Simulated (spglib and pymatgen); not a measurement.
Total pair distribution g(r) of the ideal crystal, all pairs weighted alike, broadened by a Gaussian of σ = 0.08 Å:

(r (Å), g(r)): (1.7, 0.00); (1.8, 0.10); (1.9, 1.05); (2.0, 2.97); (2.1, 2.91); (2.2, 1.63); (2.3, 1.06); (2.4, 0.27); (2.5, 0.07); (2.6, 0.60); (2.7, 1.65); (2.8, 1.17); (2.9, 0.22); (3.0, 0.13); (3.1, 0.63); (3.2, 1.48); (3.3, 2.01); (3.4, 0.89); (3.5, 0.58); (3.6, 1.12); (3.7, 1.41); (3.8, 1.32); (3.9, 0.68); (4.0, 1.18); (4.1, 1.94); (4.2, 1.94); (4.3, 1.41); (4.4, 0.80); (4.5, 0.45); (4.6, 0.13); (4.7, 0.10); (4.8, 0.51); (4.9, 0.69); (5.0, 0.68); (5.1, 1.12); (5.2, 1.34); (5.3, 1.23); (5.4, 1.01); (5.5, 0.97); (5.6, 1.21); (5.7, 1.36); (5.8, 1.31); (5.9, 1.26); (6.0, 1.14)

Q: Pick the candidate that matches the pair distribution.
(A) Zn3N2, Ia-3 (No. 206), a = b = c = 9.7314 Å, α = β = γ = 90.00°
(B) Zn3As2, Ia-3 (No. 206), a = b = c = 11.7593 Å, α = β = γ = 90.00°
(C) Zn3P2, Ia-3 (No. 206), a = b = c = 11.3394 Å, α = β = γ = 90.00°
(D) Zn3P2, P4₂/nmc, origin choice 1 (No. 137), a = b = 8.0364 Å, c = 11.3200 Å, α = β = γ = 90.00°

A: A, Zn3N2, Ia-3 (No. 206), a = b = c = 9.7314 Å, α = β = γ = 90.00°

Other candidates: Zn3P2, DFT-relaxed, Materials Project mp-1197170; Zn3As2, DFT-relaxed, Materials Project mp-1196003; Zn3P2, DFT-relaxed, Materials Project mp-2071.

Structure: Materials Project mp-9460, relaxed with DFT. Worked out with spglib and pymatgen to 0.01 Å.
